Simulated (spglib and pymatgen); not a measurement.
# Yb$_{2}$Ga$_{10}$Ru$_{3}$ in P4/mbm

```cif
data_Ga20Ru6Yb4
_chemical_formula_sum 'Yb4 Ga20 Ru6'
_space_group_name_H-M_alt 'P4/mbm'
_space_group_IT_number 127
_space_group_name_Hall '-P 4 2ab'
_cell_length_a 8.94103
_cell_length_b 8.94103
_cell_length_c 6.37819
_cell_angle_alpha 90.000
_cell_angle_beta 90.000
_cell_angle_gamma 90.000
loop_
_atom_site_label
_atom_site_type_symbol
_atom_site_symmetry_multiplicity
_atom_site_Wyckoff_symbol
_atom_site_fract_x
_atom_site_fract_y
_atom_site_fract_z
_atom_site_occupancy
Yb1 Yb 4 g 0.31645 0.18355 0.00000 1
Ga1 Ga 16 l 0.06072 0.20652 0.29191 1
Ga2 Ga 4 f 0.00000 0.50000 0.28479 1
Ru1 Ru 4 h 0.32069 0.17931 0.50000 1
Ru2 Ru 2 a 0.00000 0.00000 0.00000 1
```

Problem. How many optical modes are there at Γ, of which symmetry, and which show in IR and Raman spectra?

Solution. Point group 4/mmm, 30 atoms in the primitive cell, 90 modes. Γ = 6A1g + 5A2g + 5B1g + 6B2g + 10Eg + 4A1u + 7A2u + 6B1u + 3B2u + 14Eu. Acoustic: A2u + Eu. IR active: 6A2u + 13Eu. Raman active: 6A1g + 5B1g + 6B2g + 10Eg. Silent: 5A2g + 4A1u + 6B1u + 3B2u. (Labels as in phonopy's character tables, standard setting.)

The structure is the DFT-relaxed one (GGA, GGA+U or r2SCAN) of Materials Project entry mp-644533. Analysis: spglib and pymatgen, 0.01 Å.
